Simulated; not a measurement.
Input for the program: R-r2SCAN/def2-TZVPP on C3H8O2 (SMILES COCCO).

Input for the program:
```yaml
crystal:
  periodic: [false, false, false]
  atoms:
    - {symbol: C, position_ang: [1.93679069, 0.14377329, -0.19874607]}
    - {symbol: O, position_ang: [0.81683437, 0.37671433, -1.02977335]}
    - {symbol: C, position_ang: [-0.39004576, 0.60177061, -0.32685334]}
    - {symbol: C, position_ang: [-1.04476436, -0.68968734, 0.15791853]}
    - {symbol: O, position_ang: [-2.27178234, -0.43025888, 0.82892819]}
    - {symbol: H, position_ang: [2.08304918, 0.97029220, 0.50783254]}
    - {symbol: H, position_ang: [2.80714205, 0.07489066, -0.84940840]}
    - {symbol: H, position_ang: [1.84923432, -0.78917638, 0.36895301]}
    - {symbol: H, position_ang: [-0.22996030, 1.27431847, 0.52574958]}
    - {symbol: H, position_ang: [-1.06071041, 1.10518652, -1.02910841]}
    - {symbol: H, position_ang: [-0.41146975, -1.19332898, 0.88836347]}
    - {symbol: H, position_ang: [-1.18125739, -1.36842084, -0.69160374]}
    - {symbol: H, position_ang: [-2.90306029, -0.07607367, 0.19320070]}
basis:
  gaussian:
    orbitals: def2-TZVPP
hamiltonian:
  xc: {name: r2SCAN}
scf: {lower_state_search: off}
```

The log:

```
WARN dft: RAYON_NUM_THREADS=1 ignored (pool sized by the plan → 1); use --threads N
Functional definition: r2SCAN
these checks for a lower state are left out or cut short: stability, starts, cluster_reference, orbital_swaps, neighbouring_geometries, increment
integrals: 0.18 GiB planned
1314 factors; their error is unknown
mean field: 1.41 GiB planned
mean field evaluation 1: about -7323.6217 eV, gradient 7.0e1 eV
mean field evaluation 2: about -7314.6316 eV, gradient 9.7e1 eV
mean field evaluation 4: about -7333.7791 eV, gradient 5.7e0 eV
mean field evaluation 8: about -7333.8408 eV, gradient 3.0e-1 eV
mean field evaluation 16: about -7333.8021 eV, gradient 8.2e-4 eV
mean field -7333.80210082 eV, -269.5122561754 hartree, gradient 9.2e-6 eV, S^2 0.000000; 0 other end points of the search recorded, 0 dependent functions left out
reference -7333.80211274 eV, -269.5122566136 hartree; 21, 21 occupied and 246, 246 virtual orbitals, 1314 factors
Total energy: -7333.80211274 eV, -269.5122566136 hartree
Checks for a lower state left out: stability, starts, cluster_reference, orbital_swaps, neighbouring_geometries, increment
```

Self-consistency was reached.

Cost: about 4 core-seconds (a rough figure).
